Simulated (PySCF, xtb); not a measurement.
C2H6O2Si2, SMILES C1=CO[SiH2][SiH2]O1.

Harmonic wavenumbers (cm⁻¹) from xtb with GFN2-xTB at its own minimum, in rising order: 82, 121, 256, 334, 360, 435, 474, 482, 600, 606, 636, 690, 702, 770, 773, 782, 798, 802, 817, 1074, 1131, 1281, 1307, 1711, 2167, 2185, 2273, 2281, 3058, 3071.

**Question.** What does PBE-D3(BJ)/def2-SVP run with PySCF give at its own minimum? (An estimate is asked for; the answer gives what the named calculation found.)

**Answer.** 98, 99, 235, 294, 406, 434, 511, 550, 664, 688, 689, 696, 727, 742, 833, 836, 844, 902, 915, 1036, 1167, 1297, 1342, 1679, 2140, 2143, 2189, 2189, 3118, 3136. Paired by order, the mean absolute difference is 47 cm⁻¹ and the zero-point energies are 45.8 and 46.6 kcal/mol.
